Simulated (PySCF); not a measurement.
Gas-phase reaction: 3 BF2OH + 3 BH3 ⇌ 5 BH2F + HBO2 + HOF

Computed with PySCF and rigid-rotor harmonic-oscillator thermochemistry at 1 bar. † marks an energy on the PBE0/def2-TZVP geometry and frequencies; other levels use their own. 6-31G* has spherical d functions here. All species are closed-shell singlets. B3LYP is the form with VWN-RPA correlation. BF2OH, BH2F: computed as isolated molecules; such fragments, hydroxides, amides, oligomers or adducts are transient or little studied in the gas.

ωB97M-V/def2-TZVP† gives ΔH°(298 K) = 794 kJ.

### Question
What do B3LYP/6-31G*, M06-2X/def2-TZVP†, BLYP/def2-TZVP† give?

### Answer
B3LYP/6-31G*: 754 kJ; M06-2X/def2-TZVP†: 828 kJ; BLYP/def2-TZVP†: 702 kJ. For scale, ΔH°(298 K) is 794 kJ at this level, 787 kJ at ωB97X-V/def2-TZVP†, and runs from 508 to 860 kJ over the 20 levels computed.
